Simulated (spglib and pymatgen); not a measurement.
Consider the following.

```
HoNiGe2
1.0
    2.02985    -8.37501     0.00000
    2.02985     8.37501     0.00000
    0.00000     0.00000     4.07975
Ho Ni Ge
2 2 4
Direct
  0.10823   0.89177   0.25000
  0.89177   0.10823   0.75000
  0.32232   0.67768   0.25000
  0.67768   0.32232   0.75000
  0.25070   0.74930   0.75000
  0.74930   0.25070   0.25000
  0.45802   0.54198   0.25000
  0.54198   0.45802   0.75000
```

Task: What is the symmetry of this crystal? Give space group, standard cell and sites.

Result: Orthorhombic, point group mmm, Pearson symbol oS16; the primitive cell holds 8 atoms. Sites, in one of the equivalent choices of origin:

Space group Cmcm (No. 63); a = 4.0597 Å, b = 16.7500 Å, c = 4.0797 Å, α = β = γ = 90.00°

```json
[
 {"atom": "Ho", "site": "4c", "symmetry": "m2m", "x": "0.0000", "y": "0.1082", "z": "0.7500"},
 {"atom": "Ni", "site": "4c", "symmetry": "m2m", "x": "0.0000", "y": "0.6777", "z": "0.2500"},
 {"atom": "Ge", "site": "4c", "symmetry": "m2m", "x": "0.0000", "y": "0.2507", "z": "0.2500"},
 {"atom": "Ge", "site": "4c", "symmetry": "m2m", "x": "0.0000", "y": "0.5420", "z": "0.2500"}
]
```

Coordinates from mp-974399 of the Materials Project (computed, not measured). (spglib and pymatgen; tolerance 0.01 Å.)
